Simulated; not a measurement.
# Energy from pressure between two volumes: CdS (P3m1, 4 atoms in the cell)

```
CdS
1.0
    2.07621    -3.59610     0.00000
    2.07621     3.59610     0.00000
    0.00000     0.00000     6.74016
Cd S
2 2
Cartesian
  2.07621  -1.19870   3.42008
  2.07621   1.19870   0.00000
  2.07621  -1.19870   5.91112
  2.07621   1.19870   2.54104
```

Method: PBEsol, PAW files made with PBE (plane waves).

Settings: basis.ecutwfc = 1010 eV; kpoints.mp_grid.grid = 7 7 4; hamiltonian.xc = pbesol; hamiltonian.pseudopotentials = {kind: paw} (the program's default PAW files); scf.occupations.method = fermi_dirac; scf.occupations.width = 0.02 eV. This cutoff ends a ladder whose last two steps agree within 1 meV/atom.

The second cell is the first with its lattice scaled by 0.98, at the same fractional positions.

The starting cell has typed, rounded lattice constants, without a prior relaxation at this level. Its lattice was rescaled by up to half a per cent. One atom was moved a little off its site on purpose. The program's pressure includes its estimate of the finite-basis (Pulay) stress.

| cell | volume (Å³/atom) | pressure (GPa) | F less the first cell's (meV/atom) |
|---|---|---|---|
| first | 25.1619 | -1.03 | 0.00 |
| second | 23.6822 | 2.90 | ? |

Question: Estimate the energy of the second cell from the pressures, and the bulk modulus between the two volumes.

Answer: With P = −dF/dV, the trapezoid gives ΔF ≈ −(P₁ + P₂)/2 · ΔV = −(0.935 GPa) · (-1.4797 Å³) = 8.64 meV/atom (1 eV/Å³ = 160.22 GPa). The modulus at fixed fractional positions is B = −ΔP/Δln V = 65 GPa, a mean over the interval. P(V) is curved, so the trapezoid lies high by about |ΔV|³·B·(1 + B′)/(12·V̄²) = 0.92 meV/atom for an assumed B′ = 4, which leaves 7.72 meV/atom. The runs gave 7.62 meV/atom, a miss of 0.10 meV/atom. Cases were kept where this miss is small, so the page shows the method and is no test of it.

Left out of this page: 15 runs of the series outside the window shown, repeating another row's setting, or not comparable.

Keys are those of the program.
